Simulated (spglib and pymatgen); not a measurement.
An unreduced description of a crystal follows.

```
CaLaMgTaO6
1.0
    2.62248     2.53300     8.96906
    4.81185     7.46404    10.41590
   -0.44818     9.51845    11.37368
Ca La Mg O Ta
2 2 2 12 2
Direct
  0.63002   0.77798   0.91829
  0.13002   0.18678   0.50949
  0.11942   0.79398   0.41399
  0.61942   0.19418   0.01379
  0.12192   0.48588   0.46739
  0.62192   0.99288   0.96039
  0.71962   0.05798   0.24939
  0.04822   0.85038   0.93159
  0.01982   0.83738   0.76089
  0.83042   0.43398   0.76759
  0.20082   0.13068   0.98859
  0.21962   0.12898   0.17839
  0.91842   0.42558   0.27479
  0.70082   0.68008   0.43919
  0.51982   0.93138   0.66689
  0.54822   0.28578   0.49619
  0.41842   0.54738   0.15299
  0.33042   0.54138   0.66019
  0.62412   0.49478   0.95689
  0.12412   0.98078   0.47089
```

### Question
Find the space group, the conventional cell and the occupied Wyckoff positions.

### Answer
Monoclinic, point group m, Pearson symbol mP20; the primitive cell holds 20 atoms. Sites, in one of the equivalent choices of origin:

Space group Pc (No. 7); a = 5.586 Å, b = 5.728 Å, c = 9.680 Å, α = γ = 90.00°, β = 125.23°

```json
[
 {"atom": "Ca", "site": "2a", "symmetry": "1", "x": "0.7531", "y": "0.2044", "z": "0.7488"},
 {"atom": "La", "site": "2a", "symmetry": "1", "x": "0.2392", "y": "0.2999", "z": "0.2477"},
 {"atom": "Mg", "site": "2a", "symmetry": "1", "x": "0.9983", "y": "0.2465", "z": "0.4999"},
 {"atom": "Ta", "site": "2a", "symmetry": "1", "x": "0.4987", "y": "0.2430", "z": "0.9993"},
 {"atom": "O", "site": "2a", "symmetry": "1", "x": "0.6596", "y": "0.2177", "z": "0.2449"},
 {"atom": "O", "site": "2a", "symmetry": "1", "x": "0.2675", "y": "0.0470", "z": "0.4570"},
 {"atom": "O", "site": "2a", "symmetry": "1", "x": "0.8364", "y": "0.0537", "z": "0.0431"},
 {"atom": "O", "site": "2a", "symmetry": "1", "x": "0.1640", "y": "0.5609", "z": "0.4563"},
 {"atom": "O", "site": "2a", "symmetry": "1", "x": "0.7406", "y": "0.5355", "z": "0.0481"},
 {"atom": "O", "site": "2a", "symmetry": "1", "x": "0.3425", "y": "0.7253", "z": "0.2550"}
]
```

Structure: Materials Project mp-684801, relaxed with DFT. (spglib and pymatgen; tolerance 0.01 Å.)
